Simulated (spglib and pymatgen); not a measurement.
Space group P-6m2 (No. 187); a = b = 2.727 Å, c = 4.300 Å, α = β = 90.00°, γ = 120.00°

```csv
atom,site,symmetry,x,y,z
Ru,1a,-6m2,0.0000,0.0000,0.0000
Os,1d,-6m2,0.3333,0.6667,0.5000
```

In a 2×2×2 supercell of the conventional cell, repeated periodically, the Os atom at (0.3333, 0.6667, 0.5000) of the first cell is replaced by Sc; no atom relaxes.

Problem. Which space group has the crystal after this change?

Solution. Hexagonal, point group -6m2 (order 12, from 12), Pearson symbol hP16. (No energy is implied.) Sites in one of the equivalent settings:

Space group P-6m2 (No. 187); a = 5.4540 Å, b = 5.4540 Å, c = 8.6006 Å, α = 90.00°, β = 90.00°, γ = 120.00°

| atom | site | symmetry | x | y | z |
|---|---|---|---|---|---|
| Ru | 6n | .m. | 0.3333 | 0.1667 | 0.2500 |
| Ru | 2h | 3m. | 0.3333 | 0.6667 | 0.2500 |
| Sc | 1a | -6m2 | 0.0000 | 0.0000 | 0.0000 |
| Os | 1b | -6m2 | 0.0000 | 0.0000 | 0.5000 |
| Os | 3j | mm2 | 0.0000 | 0.5000 | 0.0000 |
| Os | 3k | mm2 | 0.5000 | 0.5000 | 0.5000 |

Coordinates from mp-1220023 of the Materials Project (computed, not measured). (spglib and pymatgen; tolerance 0.01 Å.)
